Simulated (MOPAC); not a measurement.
MOPAC input (PM7):

```
PM7 PRECISE GNORM=0.05 LET XYZ GEO-OK AUX(PRECISION=9) THREADS=1
H4Si2

Si   -1.06488950 1   -0.03008857 1    0.17411928 1
Si    1.06488950 1    0.03008857 1   -0.17411928 1
H    -1.88454236 1    1.15411193 1   -0.15952218 1
H    -1.79365722 1   -1.30036191 1   -0.02782494 1
H     1.88454236 1   -1.15411193 1    0.15952218 1
H     1.79365722 1    1.30036191 1    0.02782494 1
```

Output:

```
 *******************************************************************************
 **                                                                           **
 **                              MOPAC v23.2.5                                **
 **                                                                           **
 *******************************************************************************
 ** MOPAC's Digital Object Identifier: https://doi.org/10.5281/zenodo.6511958 **
 **                                                                           **
 ** Please cite the open-source release paper for use of this MOPAC version:  **
 ** J. E. Moussa and J. J. P. Stewart (2026)                                  **
 ** MOPAC: An open-source semiempirical molecular orbital program             **
 ** J. Open Source Softw., 11(119), 8025, https://doi.org/10.21105/joss.08025 **
 *******************************************************************************

                              PM7 CALCULATION RESULTS

 *******************************************************************************
 *  PM7        - The PM7 Hamiltonian to be used
 *  GEO-OK     - OVERRIDE INTERATOMIC DISTANCE AND OTHER SAFETY CHECKS
 *  LET        - OVERRIDE SOME SAFETY CHECKS
 *  PRECISE    - TIGHTER CRITERIA TO BE USED
 *  XYZ        - CARTESIAN COORDINATE SYSTEM TO BE USED
 *  GNORM      - EXIT WHEN GRADIENT NORM DROPS BELOW 0.050
 *  AUX        - OUTPUT AUXILIARY INFORMATION
 *******************************************************************************
PM7 PRECISE GNORM=0.05 LET XYZ GEO-OK AUX(PRECISION=9) THREADS=1
 H4Si2

   ATOM   CHEMICAL          X               Y               Z
  NUMBER   SYMBOL      (ANGSTROMS)     (ANGSTROMS)     (ANGSTROMS)

     1      Si         -1.06488950  *  -0.03008857  *   0.17411928  *
     2      Si          1.06488950  *   0.03008857  *  -0.17411928  *
     3       H         -1.88454236  *   1.15411193  *  -0.15952218  *
     4       H         -1.79365722  *  -1.30036191  *  -0.02782494  *
     5       H          1.88454236  *  -1.15411193  *   0.15952218  *
     6       H          1.79365722  *   1.30036191  *   0.02782494  *

          CARTESIAN COORDINATES

    NO.       ATOM           X           Y           Z

     1        Si         -1.0649     -0.0301      0.1741
     2        Si          1.0649      0.0301     -0.1741
     3         H         -1.8845      1.1541     -0.1595
     4         H         -1.7937     -1.3004     -0.0278
     5         H          1.8845     -1.1541      0.1595
     6         H          1.7937      1.3004      0.0278

 General Reference for PM7:
 "Optimization of Parameters for Semiempirical Methods VI: More Modifications to the
 NDDO Approximations and Re-optimization of Parameters", J. J. P. Stewart, J. Mol. Mod., 1:32, 19 (2013)
 https://link.springer.com/article/10.1007/s00894-012-1667-x

           Empirical Formula: H4 Si2  =     6 atoms

      MOLECULAR POINT GROUP   :   C2h

      RHF CALCULATION, NO. OF DOUBLY OCCUPIED LEVELS = 6

          Geometry optimization using EF

          DIAGONAL MATRIX USED AS START HESSIAN

 CYCLE:     1  GRAD.:   110.692 HEAT:  59.29345
 CYCLE:     2  GRAD.:    77.613 HEAT:  48.15509
 CYCLE:     3  GRAD.:    58.808 HEAT:  43.73800
 CYCLE:     4  GRAD.:     5.842 HEAT:  40.96464
 CYCLE:     5  GRAD.:     2.372 HEAT:  40.91249
 CYCLE:     6  GRAD.:     1.622 HEAT:  40.86803
 CYCLE:     7  GRAD.:     0.465 HEAT:  40.86533
 CYCLE:     8  GRAD.:     0.179 HEAT:  40.86524
 CYCLE:     9  GRAD.:     0.011 HEAT:  40.86523

     GRADIENT =  0.01084 IS LESS THAN CUTOFF =  0.05000

 -------------------------------------------------------------------------------
 PM7 PRECISE GNORM=0.05 LET XYZ GEO-OK AUX(PRECISION=9) THREADS=1
 H4Si2

     GEOMETRY OPTIMISED USING EIGENVECTOR FOLLOWING (EF).
     SCF FIELD WAS ACHIEVED

                              PM7 CALCULATION
                                                       MOPAC v23.2.5 Linux

          FINAL HEAT OF FORMATION =         40.86523 KCAL/MOL =     170.98011 KJ/MOL

          COSMO AREA              =        109.43 SQUARE ANGSTROMS
          COSMO VOLUME            =        100.70 CUBIC ANGSTROMS

          GRADIENT NORM           =          0.01084          =       0.00443 PER ATOM
          IONIZATION POTENTIAL    =          8.859255 EV
          HOMO LUMO ENERGIES (EV) =         -8.859 -1.583
          NO. OF FILLED LEVELS    =          6
          MOLECULAR WEIGHT        =         60.2026         POINT GROUP:  D2h

          MOLECULAR DIMENSIONS (Angstroms)

            Atom       Atom       Distance
            H     6    H     4     4.27962
            H     5    H     3     3.99252
           Si     2   Si     1     0.00001

          SCF CALCULATIONS        =         10

   ATOM   CHEMICAL          X               Y               Z
  NUMBER   SYMBOL      (ANGSTROMS)     (ANGSTROMS)     (ANGSTROMS)

     1      Si         -0.95820271  *  -0.03334361  *   0.03976891  *
     2      Si          0.95820272  *   0.03334358  *  -0.03976891  *
     3       H         -1.80672678  *   1.14648464  *   0.00832959  *
     4       H         -1.71728276  *  -1.26913548  *   0.13794218  *
     5       H          1.80672671  *  -1.14648454  *  -0.00832959  *
     6       H          1.71728277  *   1.26913553  *  -0.13794219  *

                             CARTESIAN COORDINATES

   1   Si       -0.958202710    -0.033343612     0.039768914
   2   Si        0.958202721     0.033343584    -0.039768913
   3    H       -1.806726780     1.146484637     0.008329588
   4    H       -1.717282765    -1.269135481     0.137942184
   5    H        1.806726709    -1.146484535    -0.008329590
   6    H        1.717282775     1.269135528    -0.137942187

           Empirical Formula: H4 Si2  =     6 atoms

      MOLECULAR POINT GROUP   :   D2h

                  EIGENVALUES
 -20.11637 -15.00550 -13.15496 -12.43211 -11.86800  -8.85925  -1.58257   2.10004
   2.15944   3.36560   5.49705   8.22441  18.54805  18.61715  19.25377  19.38934
  20.52680  21.15432  21.73953  22.14902  22.40442  23.44482

              NET ATOMIC CHARGES AND DIPOLE CONTRIBUTIONS

  ATOM NO.   TYPE          CHARGE      No. of ELECS.   s-Pop       p-Pop       d-Pop
    1         Si          -0.062225        4.0622     0.90613     3.07926     0.07683
    2         Si          -0.062225        4.0622     0.90613     3.07926     0.07683
    3          H           0.031112        0.9689     0.96889
    4          H           0.031113        0.9689     0.96889
    5          H           0.031112        0.9689     0.96889
    6          H           0.031114        0.9689     0.96889
 DIPOLE           X         Y         Z       TOTAL
 POINT-CHG.    -0.000     0.000    -0.000     0.000
 HYBRID         0.000    -0.000     0.000     0.000
 SUM           -0.000     0.000    -0.000     0.000

          ATOMIC ORBITAL ELECTRON POPULATIONS

     Atom    s        px        py        pz      x^2-y^2     xz        z^2       yz        xy
    1 Si   0.90613   1.06074   1.03014   0.98838   0.01455   0.01191   0.01306   0.00026   0.03705
    2 Si   0.90613   1.06074   1.03014   0.98838   0.01455   0.01191   0.01306   0.00026   0.03705
    3  H   0.96889
    4  H   0.96889
    5  H   0.96889
    6  H   0.96889

 **********************
 *                    *
 * JOB ENDED NORMALLY *
 *                    *
 **********************

 == MOPAC DONE ==
```

The geometry given is a B3LYP-D3(BJ)/def2-TZVP minimum.
